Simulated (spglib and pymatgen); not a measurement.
Rb2MnF5: one structure

A powder of Rb₂MnF₅ is tetragonal.

Simulated powder pattern, Ag Kα, λ = 0.560885 Å (kinematic, ideal powder, no thermal factors, no anomalous dispersion; the 18 strongest lines at most, above 1 %, up to 2θ = 30°):

```tsv
2θ (°)	I/Imax (%)
5.37	52
7.60	22
10.75	34
10.84	100
13.25	58
15.23	45
15.48	23
18.73	41
18.89	16
21.60	14
21.79	29
24.23	12
24.56	10.0
25.43	13
26.69	14
28.74	13
28.85	11
29.02	11
```

**Question.** Index the lines and give the lattice centring and cell parameters.

**Answer.** Centring P, a = b = 5.985 Å, c = 4.164 Å, α = β = γ = 90.00°. Lines: 5.37° (100), 7.60° (110), 10.75° (200), 10.84° (111), 13.25° (201), 15.23° (220), 15.48° (002), 18.73° (311), 18.89° (202), 21.60° (400), 21.79° (222), 24.23° (331), 24.56° (113), 25.43° (421), 26.69° (402), 28.74° (511), 28.85° (422), 29.02° (313). The structure behind the pattern has space group P4/mmm (No. 123); the lines alone need not fix it.

The structure is the DFT-relaxed one (GGA, GGA+U or r2SCAN) of Materials Project entry mp-555014. (spglib and pymatgen; tolerance 0.01 Å.)
